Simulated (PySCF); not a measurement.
WOCl2, SMILES [O]=[W]([Cl])[Cl] (connectivity only; charge and spin as stated), neutral, multiplicity 3.

Coordinates come from a B3LYP-D3(BJ)/def2-SVP optimisation. The spin state was assumed, not searched. The def2 effective core potentials stand for the cores of W; spin–orbit coupling is left out.

Calculation: PBE0/def2-TZVPD (PySCF).

The molecule is in vacuum.

Computed frontier levels, dipole moment and polarisability:
- α spin, highest occupied and lowest empty level = -7.09 and -3.11 eV
- β spin, highest occupied and lowest empty level = -9.80 and -3.47 eV
- dipole moment = 0.58 D
- quadrupole, principal values (traceless, Buckingham form, about the centre of nuclear charge) = -3.78, -2.27, 6.06 D·Å
- mean static polarisability = 71.6 bohr³ (10.61 Å³)
- polarisability, principal values = 54.7, 70.9, 89.1 bohr³
- ⟨S²⟩ = 2.021 (pure state 2.00)
